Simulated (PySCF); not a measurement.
Gas-phase reaction: 3 BCl₃ + 2 NH₃ ⇌ BH₂Cl + 2 HBNH + 4 Cl₂

Energies from PySCF, thermal terms from the rigid-rotor harmonic-oscillator model, ideal gas at 1 bar. † marks an energy on the PBE0/def2-TZVP geometry and frequencies; other levels use their own. CCSD(T) freezes the core. 6-31G* has spherical d functions here. All species are closed-shell singlets. B3LYP is the form with VWN-RPA correlation. BH₂Cl, HBNH: computed as isolated molecules; such fragments, hydroxides, amides, oligomers or adducts are transient or little studied in the gas. CCSD(T) isn't extrapolated to the basis-set limit; its ΔH°(298 K) is 1441.9 kJ in def2-SVP and 1345.9 kJ in def2-TZVPP. The harmonic model lacks anharmonicity and excited electronic states, which grow with temperature; levels with a mode under 35 cm⁻¹ are left out.

ΔH° and ΔS° at 298 K: B3LYP/6-31G* 1314 kJ, 295 J/K; BLYP/def2-TZVP† 1179 kJ, 292 J/K; CCSD(T)/def2-SVP† 1442 kJ, 292 J/K; CCSD(T)/def2-TZVPP† 1346 kJ, 292 J/K.

### Question
With the heat capacities included, give log10 K (1 bar) at 500, 600, 1600, 2000, 2500 K from B3LYP/6-31G*, BLYP/def2-TZVP†, CCSD(T)/def2-SVP†, CCSD(T)/def2-TZVPP†.

### Answer
```tsv
T (K)	B3LYP/6-31G*	BLYP/def2-TZVP†	CCSD(T)/def2-SVP†	CCSD(T)/def2-TZVPP†
500	-121.8	-107.9	-135.3	-125.3
600	-98.8	-87.3	-110.2	-101.8
1600	-27.1	-23.0	-31.5	-28.4
2000	-18.5	-15.2	-22.1	-19.6
2500	-11.6	-9.1	-14.5	-12.5
```
